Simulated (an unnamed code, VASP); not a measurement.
# Cross-check of Ca2AsF between VASP and the unnamed code

Aim: how closely do two programs agree when they are given the same cell, functional and k mesh? The cell is invented: As first built, before any earlier steps moved the atoms (in the runner's words): it takes the Ca2NF structure with some of its atoms replaced by other elements, volume scaled by an estimate. It may not be a known or stable phase. The cell is taken from a series of VASP runs on this material, whose earlier steps may have relaxed, scaled or displaced it; both programs get it as it stands.

Main program and level: unnamed code; plane waves, with VASP 6.6.1 beside it; band structure at revPBE and single point at revPBE.

### Step 1. Starting point

It takes space group R-3m (No. 166, trigonal). Conventional cell: a = 4.223 Å, b = 4.223 Å, c = 18.517 Å, α = 90.00°, β = 90.00°, γ = 120.00°. Nearest to As lie 6 Ca at 2.87 Å. Nearest to Ca lie 3 As at 2.87 Å and 3 F at 2.90 Å. Nearest to F lie 6 Ca at 2.90 Å. As first built, before any earlier steps moved the atoms (in the runner's words): sites of the Ca2NF structure (space group 166) filled with other elements, volume scaled by an estimate. Farther neighbours and most contacts between anions are not listed.

Structure file:

```cif
data_structure
_symmetry_space_group_name_H-M 'R-3m:H'
_symmetry_Int_Tables_number 166
_cell_length_a 4.2227
_cell_length_b 4.2227
_cell_length_c 18.5166
_cell_angle_alpha 90.000
_cell_angle_beta 90.000
_cell_angle_gamma 120.000
_cell_volume 285.94
loop_
_atom_site_label
_atom_site_type_symbol
_atom_site_symmetry_multiplicity
_atom_site_Wyckoff_symbol
_atom_site_fract_x
_atom_site_fract_y
_atom_site_fract_z
_atom_site_occupancy
As1 As 3 a 0.00000 0.00000 0.00000 1
Ca1 Ca 6 c 0.00000 0.00000 0.25106 1
F1 F 3 b 0.33333 0.66667 0.16667 1
```

### Step 2. The unnamed code: band structure, revPBE

The unnamed code runs on its default PAW (the set named soft_2) files.

Levels along a path test the potential and the projectors away from the mesh points.

File input.yaml:

```yaml
crystal:
  lattice:
    - [2.111344234, 1.2189849389, 6.1721939829]
    - [-2.111344234, 1.2189849389, 6.1721939829]
    - [0.0, -2.4379698778, 6.1721939829]
  atoms:
    - { symbol: As, position: [0.0, 0.0, 0.0] }
    - { symbol: Ca, position: [0.251059824, 0.251059824, 0.251059824] }
    - { symbol: Ca, position: [0.748940176, 0.748940176, 0.748940176] }
    - { symbol: F, position: [0.5, 0.5, 0.5] }
hamiltonian:
  xc: revpbe
  pseudopotentials: { kind: paw }
kpoints:
  mp_grid: { grid: [6, 6, 6] }
  band_path:
    path:
      - [0.0, 0.0, 0.0]
      - [0.13333, 0.0, 0.0]
      - [0.3, 0.0, 0.0]
      - [0.46667, 0.0, 0.0]
      - [0.5, 0.03853, -0.03853]
      - [0.5, 0.10276, -0.10276]
      - [0.5, 0.16698, -0.16698]
      - [0.76635, 0.5, 0.23365]
      - [0.66391, 0.5, 0.33609]
      - [0.56147, 0.5, 0.43853]
      - [0.46667, 0.46667, 0.46667]
      - [0.3, 0.3, 0.3]
      - [0.13333, 0.13333, 0.13333]
      - [0.0, 0.0, 0.0]
      - [0.11544, 0.0, -0.11544]
      - [0.2078, 0.0, -0.2078]
      - [0.32325, 0.0, -0.32325]
      - [0.62293, 0.37707, 0.0]
      - [0.57171, 0.42829, 0.0]
      - [0.52049, 0.47951, 0.0]
      - [0.52049, 0.52049, 0.02569]
      - [0.57171, 0.57171, 0.08991]
      - [0.62293, 0.62293, 0.15414]
      - [0.64342, 0.64342, 0.21316]
      - [0.5922, 0.5922, 0.3156]
      - [0.54098, 0.54098, 0.41805]
      - [0.5, 0.0, 0.0]
      - [0.60244, 0.11544, 0.11544]
      - [0.70489, 0.23089, 0.23089]
      - [0.80733, 0.34633, 0.34633]
    npoints: 1
scf:
  occupations: { method: gaussian, width: 0.05 }
  n_extra_bands: 8
output:
  forces: true
  stress: true
  eigenvalues: true
  write_density: true
  write_potential: true
  elf: true
  volumetric_format: npy
```

Command:

```sh
$ dft run input.yaml --threads 2 --pin off --max-ram 4608MiB --backend cpu --events-out ev --progress --plain --runs-dir out
```

Numbers of over 12 decimals in the logs are rounded to 6 here.

Output:

```text
basis.fft_grid_basis auto: the FFT boxes are laid along the combinations [[1, -1, 0], [0, 1, 0], [0, -1, 1]] of the cell's own vectors, 4.223, 6.636 and 4.223 Å long. The dense box has 30×45×30 points. Along the cell's own vectors, as sized, it would have 45×45×45, 2.25 times as many. Of the 12 symmetry operations that the crystal satisfies within crystal.symmetry.tolerance (time reversal apart; of a slab, those that [...]
scf.n_extra_bands = 8 over 21 filled bands (N_el = 42.0): the run solves 29 bands
Engine: dft, aarch64-unknown-linux-gnu
Pseudopotentials: kind: paw
Pseudopotential: As, paw, valence charge 15, recommended cutoff 420 eV (normal), As.paw
Pseudopotential: Ca, paw, valence charge 10, recommended cutoff 420 eV (normal), Ca.paw
Pseudopotential: F, paw, valence charge 7, recommended cutoff 420 eV (normal), F.paw
Functional definition: revPBE
  parameter kappa = 1.245
  parameter beta = 0.066725
  exchange = pbe_x(kappa = kappa, mu = beta*pi^2/3)
  correlation = pbe_c(beta = beta)
Crystal: 4 atoms, lattice volume = 95.312 Å³
Basis set: ecut = 420 eV, 1803 PW (Γ), FFT grids on a1−a2, a2, −a2+a3, exchange–correlation on 60×90×60 points (8 copies of the dense FFT grid, shifted against one another)
Bands: 29, of which v1, the nominal top of the filled ones, is band 21 counted from 1 (20 counted from 0)
Symmetry: 12 space group operations
Space group: R-3m (ITA 166), of the structure as read, at distance tolerance 4.6e-5 Å
k-points: 32 of 216
Non-local potential: As, projectors of the file, l = 0: 2, l = 1: 2, l = 2: 3, l = 3: 1
Non-local potential: Ca, projectors of the file, l = 0: 3, l = 1: 2, l = 2: 2
Non-local potential: F, projectors of the file, l = 0: 2, l = 1: 2, l = 2: 1
PAW form: soft (Blöchl's): semilocal exchange-correlation on the pseudo side does not see the compensation charge
PAW frozen core: As, regenerated for the run's functional, and the local potential with it (the file was generated under x = pbe(κ = 0.804, μ = 0.219515), c = pbe(β = 0.066725))
PAW frozen core: Ca, regenerated for the run's functional, and the local potential with it (the file was generated under x = pbe(κ = 0.804, μ = 0.219515), c = pbe(β = 0.066725))
PAW frozen core: F, regenerated for the run's functional, and the local potential with it (the file was generated under x = pbe(κ = 0.804, μ = 0.219515), c = pbe(β = 0.066725))
PAW one-centre angular grid: As, 590 points (default); XC on 64 Gauss nodes
PAW one-centre angular grid: Ca, 110 points (default); XC on 64 Gauss nodes
PAW one-centre angular grid: F, 110 points (default); XC on 64 Gauss nodes
Initial density: superposition of atomic densities (neutral atoms: chi_scale 0, normalization atom), corrected by the library's trained network
Initial wavefunctions: pseudopotential atomic-orbital guess
Functional: x = revpbe(κ = 1.245, μ = 0.219515), c = pbe(β = 0.066725)
SCF iter   1: F=—  HF=-9315.175838 eV  |F-HF|=—  |Δ(HF+E_count)|=         —  Δρ=3.51e-3  dr2=1.18e-2  ethr=1.77e-3  ⟨swp⟩=7.9  Hψ=4944  notcnv=0  defer=1
preconditioner: auto → Resta (q_TF=auto, 2.380 Å⁻¹)  ε∞=4.4  [insulator: Δε(μ)=0.955 eV  Ē_g=7.762 eV  σ=0.050 eV  W_gap=1.00  n_scr=22 (ndim 8)  ℏωp=14.2 eV  f_vac=0.034  D(μ)=0.00/eV (n_scr^D=0)  ε∞_Penn≈4.4]
SCF iter   2: F=—  HF=-9315.175454 eV  |F-HF|=—  |Δ(HF+E_count)|=   3.84e-4  Δρ=2.03e-3  dr2=2.89e-3  ethr=2.81e-5  ⟨swp⟩=2.1  Hψ=1691  notcnv=0  defer=20
SCF iter   3: F=—  HF=-9315.175421 eV  |F-HF|=—  |Δ(HF+E_count)|=   3.31e-5  Δρ=8.92e-4  dr2=1.17e-3  ethr=6.87e-6  ⟨swp⟩=2.0  Hψ=1199  notcnv=0  defer=20
SCF iter   4: F=—  HF=-9315.175592 eV  |F-HF|=—  |Δ(HF+E_count)|=   1.71e-4  Δρ=2.98e-4  dr2=1.54e-4  ethr=2.79e-6  ⟨swp⟩=2.0  Hψ=942  notcnv=0  defer=20
SCF iter   5: F=—  HF=-9315.175619 eV  |F-HF|=—  |Δ(HF+E_count)|=   2.66e-5  Δρ=7.96e-5  dr2=9.93e-6  ethr=3.67e-7  ⟨swp⟩=2.0  Hψ=1454  notcnv=0  defer=20
SCF iter   6: F=—  HF=-9315.175654 eV  |F-HF|=—  |Δ(HF+E_count)|=   3.51e-5  Δρ=3.02e-5  dr2=1.36e-6  ethr=2.36e-8  ⟨swp⟩=2.0  Hψ=1454  notcnv=0  defer=20
SCF iter   7: F=-9315.175655 eV  HF=-9315.175655 eV  |F-HF|=6.76e-8  |Δ(HF+E_count)|=   1.55e-6  Δρ=6.94e-6  dr2=8.17e-8  ethr=2.38e-10  ⟨swp⟩=10.3  Hψ=6658  notcnv=0
SCF 1 converged in 7 iterations: F = -9315.175655 eV  dr2 = 8.17e-8
  greatest PAW one-centre occupation: 0.999 electrons in one spin orbital (limit 2), on the As atom at site 0 (counted from 0), in its partial waves of l = 2
NSCF: frozen V_eff on 30 k-points
SCF converged after 7 iterations
Free energy (F): -9315.175655 eV
Harris-Foulkes:  -9315.175655 eV  (|F-HF|=6.76e-8)
Internal energy: -9315.175655 eV  (E = F + TS)
E sigma→0 (E₀):  -9315.175655 eV
Fermi energy:    7.232418 eV
--- Per-component energies (eV) ---
  E_band       = -574.658282
  E_kinetic    = 866.926144
  E_local      = -4106.147682  (includes V_loc(G=0)·N_el)
  E_nonlocal   = -473.836366
  E_hartree    = 1812.514228
  E_xc         = -436.855291
  E_vxc        = -526.775786  (∫ρ·V_xc dr)
  E_paw        = -3762.132793  (= ΣΔE_a)
  E_vpaw       = 40.145162  (= ΣTr[D̂ρ^β])
  E_aug_tail   = 0.002040  (compensation charges beyond the density's cutoff)
  E_ewald      = -3215.386144
  E_core_change = -0.259790  (= ΣΔE_core)
  E_smearing   = -0.000000  (= −TS)
  E_closure    = -0.000000  (closes the sum)
  Σ components = -9315.175655   (vs F -9315.175655, Δ=0.00e0)
--- Forces (eV/Å), atoms counted from 1 ---
  atom   1  As     0.00000000    -0.00000000    -0.00000000
  atom   2  Ca     0.00000000     0.00000000     0.01289095
  atom   3  Ca     0.00000000    -0.00000000    -0.01289095
  atom   4  F      0.00000000     0.00000000    -0.00000000
  max |Σ_I F_I| component: 4.63e-18 eV/Å
--- Stress (GPa, compression-positive) ---
       -0.099149       0.000000       0.000000
        0.000000      -0.099149      -0.000000
        0.000000      -0.000000      -0.108866
  P = ⅓ Tr σ = -0.1024 GPa (-1.024 kbar)
--- Band table (eV; the first three rows and the last of 32) ---
  k-point 0: bands = [... 17 lower, 1.8747, 5.3371, 6.7650, 6.7650, 7.6980, 9.7511, 9.7511, 10.3584, ... 4 higher]
  k-point 1: bands = [... 17 lower, 1.8651, 5.3903, 5.9636, 6.6562, 8.1851, 9.5603, 10.0928, 10.5979, ... 4 higher]
  k-point 2: bands = [... 17 lower, 1.9569, 5.0010, 5.5962, 6.4755, 8.7971, 9.2195, 10.3680, 10.8221, ... 4 higher]
  k-point 31: bands = [... 17 lower, 2.0192, 4.5407, 6.7090, 6.7090, 9.0719, 9.6337, 10.2944, 10.2944, ... 4 higher]
```

Elapsed: 7.4 s, on 2 threads of Arm Neoverse N1, shared host; peak memory 0.38 GiB; 14 s of CPU time.

### Step 3. VASP: band structure, revPBE

The same cell, functional, mesh and smearing now go to VASP, with its own data sets and cutoff.

Lines of VASP's logs that name or quote its potential files are left out.

File INCAR:

```
SYSTEM = Ca2AsF
PREC = Accurate
ENCUT = 520
EDIFF = 1E-06
NELM = 100
ISMEAR = 0
SIGMA = 0.05
LREAL = .FALSE.
ALGO = Normal
GGA = RE
NBANDS = 30
LORBIT = 11
LWAVE = .FALSE.
LCHARG = .FALSE.
KPAR = 2
```

File POSCAR:

```
Ca2AsF
1.0
    2.1113442340      1.2189849389      6.1721939829
   -2.1113442340      1.2189849389      6.1721939829
    0.0000000000     -2.4379698778      6.1721939829
As Ca F
1 2 1
Direct
    0.0000000000      0.0000000000      0.0000000000
    0.2510598240      0.2510598240      0.2510598240
    0.7489401760      0.7489401760      0.7489401760
    0.5000000000      0.5000000000      0.5000000000
```

File KPOINTS:

```
Automatic mesh
0
Gamma
6 6 6
0 0 0
```

File KPOINTS_OPT:

```
Line mode
16
Line-mode
Reciprocal
  0.00000000   0.00000000   0.00000000 GAMMA
  0.50000000   0.00000000   0.00000000 L

  0.50000000   0.00000000   0.00000000 L
  0.50000000   0.19266984  -0.19266984 B1

  0.80733016   0.50000000   0.19266984 B
  0.50000000   0.50000000   0.50000000 Z

  0.50000000   0.50000000   0.50000000 Z
  0.00000000   0.00000000   0.00000000 GAMMA

  0.00000000   0.00000000   0.00000000 GAMMA
  0.34633492   0.00000000  -0.34633492 X

  0.65366508   0.34633492   0.00000000 Q
  0.50000000   0.50000000   0.00000000 F

  0.50000000   0.50000000   0.00000000 F
  0.65366508   0.65366508   0.19266984 P1

  0.65366508   0.65366508   0.19266984 P1
  0.50000000   0.50000000   0.50000000 Z

  0.50000000   0.00000000   0.00000000 L
  0.80733016   0.34633492   0.34633492 P
```

PAW data sets: As, Ca_sv and F (PBE family, release 64).

Command:

```sh
$ mpirun -np 2 vasp_std
```

Output:

```text
[banner, memory and clock lines left out]
running    2 mpi-ranks, on    1 nodes
 distrk:  each k-point on    1 cores,    2 groups
 distr:  one band on    1 cores,    1 groups

 POSCAR found type information on POSCAR AsCaF
 POSCAR found :  3 types and       4 ions
|                                                                             |
|               ----> ADVICE to this user running VASP <----                  |
|                                                                             |
|     You enforced a specific xc type in the INCAR file but a different       |
|     [... a line on the potential file left out ...]
|     I HOPE YOU KNOW WHAT YOU ARE DOING!                                     |
|                                                                             |

 LDA part: xc-table for (Slater+PW92), standard interpolation
 POSCAR, INCAR and KPOINTS ok, starting setup
 FFT: planning ... GRIDC
 FFT: planning ... GRID_SOFT
 FFT: planning ... GRID
 WAVECAR not read
 entering main loop
       N       E                     dE             d eps       ncg     rms          rms(c)
DAV:   1     0.284858617909E+03    0.28486E+03   -0.15073E+04  1920   0.100E+03
DAV:   2     0.156200936961E+01   -0.28330E+03   -0.27018E+03  2124   0.300E+02
DAV:   3    -0.170410660833E+02   -0.18603E+02   -0.18358E+02  2850   0.698E+01
DAV:   4    -0.186727243059E+02   -0.16317E+01   -0.16222E+01  3082   0.137E+01
DAV:   5    -0.186956546064E+02   -0.22930E-01   -0.22930E-01  2494   0.167E+00    0.766E+00
DAV:   6    -0.173907421902E+02    0.13049E+01   -0.32883E+00  2252   0.802E+00    0.388E+00
DAV:   7    -0.172694095553E+02    0.12133E+00   -0.32134E-01  2678   0.346E+00    0.199E+00
DAV:   8    -0.172637297489E+02    0.56798E-02   -0.10043E-01  2344   0.175E+00    0.563E-01
DAV:   9    -0.172744706871E+02   -0.10741E-01   -0.24114E-02  2552   0.815E-01    0.187E-01
DAV:  10    -0.172765964104E+02   -0.21257E-02   -0.23056E-03  2226   0.259E-01    0.902E-02
DAV:  11    -0.172769588466E+02   -0.36244E-03   -0.61486E-04  2186   0.123E-01    0.170E-02
DAV:  12    -0.172769888236E+02   -0.29977E-04   -0.78765E-05  2236   0.547E-02    0.519E-03
DAV:  13    -0.172769917693E+02   -0.29456E-05   -0.78737E-06  2686   0.136E-02    0.328E-03
DAV:  14    -0.172769923747E+02   -0.60539E-06   -0.16738E-06  1964   0.720E-03
   1 F= -.17276992E+02 E0= -.17276992E+02  d E =-.112292E-14
 Start KPOINTS_OPT (optional k-point list driver)
k-point batch [1-32\144]
       N       E                     dE             ncg
DAV:   1    -0.454279277626E+04   -0.28176E+05     1920
DAV:   2    -0.134315301635E+05   -0.88887E+04     2136
DAV:   3    -0.140139745963E+05   -0.58244E+03     2960
DAV:   4    -0.140504844149E+05   -0.36510E+02     2900
DAV:   5    -0.140513683533E+05   -0.88394E+00     2544
DAV:   6    -0.140513728554E+05   -0.45020E-02     2606
DAV:   7    -0.140513729368E+05   -0.81491E-04     2558
DAV:   8    -0.140513729380E+05   -0.11098E-05     1882
DAV:   9    -0.140513729381E+05   -0.12947E-06     1470
[...]
k-point batch [129-144\144]
       N       E                     dE             ncg
DAV:   1     0.769458140689E+04   -0.17580E+05      960
DAV:   2     0.321659750583E+04   -0.44780E+04     1062
DAV:   3     0.291481777906E+04   -0.30178E+03     1448
DAV:   4     0.289887856601E+04   -0.15939E+02     1444
DAV:   5     0.289852619731E+04   -0.35237E+00     1274
DAV:   6     0.289852447499E+04   -0.17223E-02     1262
DAV:   7     0.289852443958E+04   -0.35401E-04     1300
DAV:   8     0.289852443901E+04   -0.57836E-06      968
```

Parts of OUTCAR (step 3):

```text
ion  position               nearest neighbor table
   1  0.000  0.000  0.000-   3 2.87   2 2.87   3 2.87   3 2.87   2 2.87   2 2.87
   2  0.251  0.251  0.251-   1 2.87   1 2.87   1 2.87
   3  0.749  0.749  0.749-   1 2.87   1 2.87   1 2.87
   4  0.500  0.500  0.500-

  LATTYP: Found a trigonal (rhomboedric) cell.
 ALAT       =     6.6362396972
 COS(alpha) =     0.7975564425

 Subroutine GETGRP returns: Found 12 space group operations
 (whereof 12 operations were pure point group operations)

The static configuration has the point symmetry D_3d.

 Found     32 irreducible k-points:

   k-points           NKPTS =     32   k-points in BZ     NKDIM =     32   number of bands    NBANDS=     30

   dimension x,y,z NGX =    50 NGY =   50 NGZ =   50
   dimension x,y,z NGXF=   100 NGYF=  100 NGZF=  100

   ENCUT  =  520.0 eV  38.22 Ry    6.18 a.u.  12.34 12.34 12.34*2*pi/ulx,y,z

   NELECT =      32.0000    total number of electrons

 k-points in reciprocal lattice and weights: Automatic mesh
   0.00000000  0.00000000  0.00000000       0.005
   0.16666667  0.00000000  0.00000000       0.028
   0.33333333  0.00000000  0.00000000       0.028
   0.50000000  0.00000000  0.00000000       0.014
   0.16666667  0.16666667  0.00000000       0.028
   0.33333333  0.16666667  0.00000000       0.056
   0.50000000  0.16666667  0.00000000       0.056
  -0.33333333  0.16666667 -0.00000000       0.056
  -0.16666667  0.16666667  0.00000000       0.028
[...]
-0.33333333  0.50000000  0.33333333       0.028
   0.50000000  0.50000000  0.50000000       0.005

 average (electrostatic) potential at core
       1 -49.9030       2 -47.0226       3 -47.0226       4 -77.2446

 E-fermi :   2.9384

 k-point     1 :       0.0000    0.0000    0.0000
  band No.  band energies     occupation
    ...
     12      -2.2114      2.00000
     13      -2.2114      2.00000
     14       1.2494      2.00000
     15       2.6822      2.00000
     16       2.6822      2.00000
     17       3.6068      0.00000
     18       5.6629      0.00000
     19       5.6629      0.00000
     20       6.2721      0.00000
     21       6.7325      0.00000
    ...

 k-point     2 :       0.1667    0.0000    0.0000
  band No.  band energies     occupation
    ...
     12      -2.2208      2.00000
     13      -2.2205      2.00000
     14       1.3026      2.00000
     15       1.8781      2.00000
     16       2.5733      2.00000
     17       4.0948      0.00000
     18       5.4717      0.00000
     19       6.0059      0.00000
     20       6.5129      0.00000
     21       6.6193      0.00000
    ...

 k-point     3 :       0.3333    0.0000    0.0000
  band No.  band energies     occupation
    ...
     12      -2.2405      2.00000
     13      -2.1241      2.00000
     14       0.9144      2.00000
     15       1.5090      2.00000
     16       2.3927      2.00000
     17       4.7063      0.00000
     18       5.1299      0.00000
     19       6.2824      0.00000
     20       6.7381      0.00000
     21       6.9702      0.00000
    ...

  Total        0.0058748      0.0058748     -0.0219802      0.0000000      0.0000000     -0.0000000
  in kB        0.0987541      0.0987541     -0.3694820      0.0000000      0.0000000     -0.0000000
  external PRESSURE =      -0.0573246 kB  Pullay stress =       0.0000000 kB

  energy-cutoff  :      520.00
  volume of cell :       95.31
      direct lattice vectors                 reciprocal lattice vectors
     2.111344234  1.218984939  6.172193983     0.236815954  0.136725780  0.054005648
    -2.111344234  1.218984939  6.172193983    -0.236815954  0.136725780  0.054005648
     0.000000000 -2.437969878  6.172193983     0.000000000 -0.273451560  0.054005648

 POSITION                                       TOTAL-FORCE (eV/Angst)
 -----------------------------------------------------------------------------------
      0.00000      0.00000      0.00000        -0.000000      0.000000     -0.000000
      0.00000      0.00000      4.64877        -0.000000      0.000000     -0.008884
      0.00000      0.00000     13.86781        -0.000000     -0.000000      0.008884
      0.00000      0.00000      9.25829         0.000000      0.000000     -0.000000
 -----------------------------------------------------------------------------------
    total drift:                                0.000000      0.000000     -0.000000

  FREE ENERGIE OF THE ION-ELECTRON SYSTEM (eV)
  ---------------------------------------------------
  free  energy   TOTEN  =       -17.2769923747 eV

  energy  without entropy=      -17.2769923747  energy(sigma->0) =      -17.27699237

 total charge
# of ion       s       p       d       tot
------------------------------------------
    1        1.194   1.685   0.003   2.882
    2        2.041   5.845   0.247   8.133
    3        2.041   5.845   0.247   8.133
    4        1.736   4.314   0.000   6.051
--------------------------------------------------
tot          7.012  17.690   0.498  25.199

[... 3 further parts left out ...]
```

Spin-orbit coupling is off here; it would split degenerate levels, and it lifts a valence top of As p states by about 0.1 eV.

(Part 1 of 2 ends here.)

[Lines on the potential files, build, host, timing and source positions are cut from VASP's logs without a mark.]

[Logs are printed without paths, hosts, clocks, repeated set-up lines and the standing remarks that a program may print on its own settings, such as how far it seeks lower states.]

[Hosts, paths, dates, database ids (printed as entryN), source tags and the programs' standing remarks are cut or masked in the printed files.]
